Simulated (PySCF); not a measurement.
Gas-phase reaction: CH3SiH + 2 CH3 → SiH4 + C3H6 (propylene)

Energies from PySCF, thermal terms from the rigid-rotor harmonic-oscillator model, ideal gas at 1 bar. † marks an energy on the PBE0/def2-TZVP geometry and frequencies; other levels use their own. MP2 and CCSD(T) freeze the core. 6-31G* has spherical d functions here. Open shells (unrestricted): CH3 (multiplicity 2); the rest are closed-shell singlets. B3LYP is the form with VWN-RPA correlation. CH3SiH: computed as isolated molecules; such fragments, hydroxides, amides, oligomers or adducts are transient or little studied in the gas. MP2 isn't extrapolated to the basis-set limit. CCSD(T) isn't extrapolated to the basis-set limit.

```json
[
 {"level": "B3LYP/def2-TZVP†", "ΔH°(298 K), kJ": "-432"},
 {"level": "CCSD(T)/def2-TZVPP†", "ΔH°(298 K), kJ": "___"},
 {"level": "HF/6-31G*", "ΔH°(298 K), kJ": "-326"},
 {"level": "MP2/def2-SVP†", "ΔH°(298 K), kJ": "___"},
 {"level": "PBE/def2-TZVP†", "ΔH°(298 K), kJ": "-445"},
 {"level": "PBE0/def2-QZVP†", "ΔH°(298 K), kJ": "___"},
 {"level": "PBE0/def2-SVP†", "ΔH°(298 K), kJ": "-452"},
 {"level": "r2SCAN/def2-TZVP†", "ΔH°(298 K), kJ": "-425"},
 {"level": "ωB97X-V/def2-TZVP†", "ΔH°(298 K), kJ": "___"}
]
```

Task: Complete the blanks.

Result: 
- CCSD(T)/def2-TZVPP†, ΔH°(298 K), kJ: -442
- MP2/def2-SVP†, ΔH°(298 K), kJ: -466
- PBE0/def2-QZVP†, ΔH°(298 K), kJ: -436
- ωB97X-V/def2-TZVP†, ΔH°(298 K), kJ: -461
